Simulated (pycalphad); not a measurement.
# Effect of Fe content in Al-Fe-Mn

All values are pycalphad results on the COST 507 light-alloy database (1999) (1 atm), not direct measurements. These are 1990s assessments: newer ones move some temperatures and phases. Amounts are mole fractions of atoms.

| alloy | liquidus (K) | first solid | solidus (K) | phases at 575 K |
|---|---|---|---|---|
| Al-0.22Fe-0.58Mn (at.%) | (withheld) | (withheld) | (withheld) | (withheld) |
| Al-0.43Fe-0.58Mn (at.%) | 937 | AL6MN | 928 | fcc 0.93, AL6MN 0.07 |
| Al-0.65Fe-0.58Mn (at.%) | 947 | AL6MN | 927 | fcc 0.91, AL6MN 0.09 |
| Al-0.86Fe-0.58Mn (at.%) | 956 | AL6MN | 927 | fcc 0.90, AL6MN 0.10 |
| Al-2.58Fe-0.58Mn (at.%) | 1068 | AL13FE4 | 927 | fcc 0.82, AL6MN 0.11, AL13FE4 0.07 |
| Al-3.44Fe-0.58Mn (at.%) | 1110 | AL13FE4 | 928 | fcc 0.79, AL13FE4 0.11, AL6MN 0.10 |

Fill in the missing entries.


- Al-0.22Fe-0.58Mn (at.%), liquidus (K): 931
- Al-0.22Fe-0.58Mn (at.%), first solid: fcc
- Al-0.22Fe-0.58Mn (at.%), solidus (K): 929
- Al-0.22Fe-0.58Mn (at.%), phases at 575 K: fcc 0.94, AL6MN 0.06

Database names, with the compositions (at.%) that they take in these runs: AL6MN: Al 86 Fe 4-10 Mn 4-10; AL13FE4: Al 76 Fe 21-23 Mn 1-3.
